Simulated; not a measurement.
Gas-phase reaction in SMILES: C[Si](C)(F)F -> [CH3] (CH3) + C[Si](F)F (the C-Si bond at the site shown breaks; other sites are not compared here)
Each molecule is optimised on its own at B3LYP-D3(BJ)/def2-TZVP.

Quantity: bond dissociation energy (electronic energy difference), in eV. Valence correlation only, unless marked. UHF or UKS for open shells. Spin-orbit coupling is left out. Non-relativistic unless marked X2C. CBS marks a two-point X^-3 extrapolation of the correlation energy; Hartree-Fock from the larger set.

```json
[
 {"level": "PBE-D3(BJ)/def2-TZVPD", "program": "unnamed code + dftd3", "bond dissociation energy (eV)": "4.21"},
 {"level": "r2SCAN/def2-TZVPD", "program": "unnamed code", "bond dissociation energy (eV)": "4.08"},
 {"level": "r2SCAN-D4/def2-TZVPD", "program": "unnamed code + dftd4", "bond dissociation energy (eV)": "4.10"},
 {"level": "B3LYP-D3(BJ)/def2-TZVPD", "program": "unnamed code + dftd3", "bond dissociation energy (eV)": "4.19"},
 {"level": "BHLYP/def2-TZVPD", "program": "unnamed code", "bond dissociation energy (eV)": "4.13"},
 {"level": "r2SCANh/def2-TZVPD", "program": "unnamed code", "bond dissociation energy (eV)": "4.09"},
 {"level": "wB97M-V/def2-TZVPD", "program": "unnamed code", "bond dissociation energy (eV)": "(withheld)"},
 {"level": "CCSD/STO-3G", "program": "unnamed code", "bond dissociation energy (eV)": "4.73"},
 {"level": "CCSD/cc-pwCVTZ", "program": "unnamed code", "bond dissociation energy (eV)": "(withheld)"},
 {"level": "X2C-CCSD(T)/cc-pVTZ-DK", "program": "unnamed code", "bond dissociation energy (eV)": "4.33"},
 {"level": "CCSD(T)/CBS(cc-pV(T+d)Z,cc-pV(Q+d)Z)", "program": "unnamed code", "bond dissociation energy (eV)": "(withheld)"}
]
```

### Question
Some entries are withheld; supply them.

### Answer

- wB97M-V/def2-TZVPD, bond dissociation energy (eV): 4.48
- CCSD/cc-pwCVTZ, bond dissociation energy (eV): 4.31
- CCSD(T)/CBS(cc-pV(T+d)Z,cc-pV(Q+d)Z), bond dissociation energy (eV): 4.46
